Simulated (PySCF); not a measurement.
Gas-phase reaction: 2 S2 + O2 ⇌ 2 S2O

Computed with PySCF (xtb for GFN2) and rigid-rotor harmonic-oscillator thermochemistry at 1 bar. Table values come from the NASA 1993 polynomials. After a fit of one offset per element over all species, the range-separated, M06-2X, PBE0/def2-QZVP and CCSD(T)/def2-TZVPP enthalpies, where run, lie to one side of the table for S2O (+20 kJ/mol): a fault of the table's entry, another state or a shared error of the levels is possible; this was not checked at source. † marks an energy on the PBE0/def2-TZVP geometry and frequencies; other levels use their own. MP2 and CCSD(T) freeze the core. 6-31G* has spherical d functions here. Open shells (unrestricted): S2 (multiplicity 3), O2 (multiplicity 3); the rest are closed-shell singlets. GFN2 has no spin-polarisation term. B3LYP is the form with VWN-RPA correlation. MP2 isn't extrapolated to the basis-set limit. CCSD(T) isn't extrapolated to the basis-set limit. The table's entry may be an old estimate for S2, S2O (not checked at source). Warning, large T1 diagnostic: S2O (CCSD(T)/def2-SVP†, CCSD(T)/def2-TZVPP†).

```tsv
level	ΔH°(298 K), kJ
table	-369.8
B3LYP/6-31G*	-169.1
CCSD(T)/def2-SVP†	(withheld)
CCSD(T)/def2-TZVPP†	-310.2
GFN2-xTB	(withheld)
HF/def2-TZVP†	-16.2
MP2/def2-TZVPP†	(withheld)
PBE/def2-SVP	-218.4
LDA/def2-TZVP†	-427.1
ωB97M-V/def2-TZVP†	-314.9
ωB97X-V/def2-TZVP†	(withheld)
```

Question: Complete the blanks.

Answer: 
- CCSD(T)/def2-SVP†, ΔH°(298 K), kJ: -145.6
- GFN2-xTB, ΔH°(298 K), kJ: -621.8
- MP2/def2-TZVPP†, ΔH°(298 K), kJ: -376.7
- ωB97X-V/def2-TZVP†, ΔH°(298 K), kJ: -276.6
